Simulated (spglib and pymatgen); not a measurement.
# HfBrN in R-3m

```cif
data_Br6Hf6N6
_chemical_formula_sum 'Hf6 Br6 N6'
_space_group_name_H-M_alt 'R-3m :H'
_space_group_IT_number 166
_space_group_name_Hall '-R 3 2"'
_cell_length_a 3.60451
_cell_length_b 3.60451
_cell_length_c 30.19747
_cell_angle_alpha 90.000
_cell_angle_beta 90.000
_cell_angle_gamma 120.000
loop_
_atom_site_label
_atom_site_type_symbol
_atom_site_symmetry_multiplicity
_atom_site_Wyckoff_symbol
_atom_site_fract_x
_atom_site_fract_y
_atom_site_fract_z
_atom_site_occupancy
Hf1 Hf 6 c 0.00000 0.00000 0.20923 1
Br1 Br 6 c 0.00000 0.00000 0.39200 1
N1 N 6 c 0.00000 0.00000 0.13823 1
```

Do the factor-group analysis of the Γ-point phonons.

Point group -3m, 6 atoms in the primitive cell, 18 modes. Γ = 3A1g + 3Eg + 3A2u + 3Eu. Acoustic: A2u + Eu. IR active: 2A2u + 2Eu. Raman active: 3A1g + 3Eg. Silent: none. (Labels as in phonopy's character tables, standard setting.)

Coordinates from mp-30302 of the Materials Project (computed, not measured). Analysis: spglib and pymatgen, 0.01 Å.
